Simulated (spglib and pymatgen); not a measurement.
Film: Dy2TeO2, I4/mmm (No. 139), a = b = 3.9114 Å, c = 12.4360 Å, α = β = γ = 90.00°.

Substrate: TiO2, P4₂/mnm (No. 136), a = b = 4.5998 Å, c = 2.9592 Å, α = β = γ = 90.00°; face (001).

Problem. How well do low-index faces of Dy2TeO2 match TiO2 (001)? Give a small common cell within about 3 % in length and 1 % in angle.

Solution. Several could match; the one computed here: lattice matching after Zur and McGill, cells up to 250 Å², about 3 % in length and 1 % in angle, strain as put on the film; geometry alone, chemistry at the interface ignored.

```json
[
 {"film face": "(001)", "film meshes": "13", "substrate meshes": "9", "area (Å²)": "190.4", "side 1 (Å)": "13.80", "side 2 (Å)": "13.80", "angle (°)": "90.0", "strain 1 (%)": "-2.2", "strain 2 (%)": "-2.2"},
 {"film face": "(100)", "film meshes": "none", "substrate meshes": "–", "area (Å²)": "–", "side 1 (Å)": "–", "side 2 (Å)": "–", "angle (°)": "–", "strain 1 (%)": "–", "strain 2 (%)": "–"},
 {"film face": "(110)", "film meshes": "none", "substrate meshes": "–", "area (Å²)": "–", "side 1 (Å)": "–", "side 2 (Å)": "–", "angle (°)": "–", "strain 1 (%)": "–", "strain 2 (%)": "–"},
 {"film face": "(101)", "film meshes": "none", "substrate meshes": "–", "area (Å²)": "–", "side 1 (Å)": "–", "side 2 (Å)": "–", "angle (°)": "–", "strain 1 (%)": "–", "strain 2 (%)": "–"}
]
```

TiO2: Structure: Materials Project mp-2657, relaxed with DFT.

Coordinates from mp-16037 of the Materials Project (computed, not measured). By spglib and pymatgen, symprec 0.01 Å.
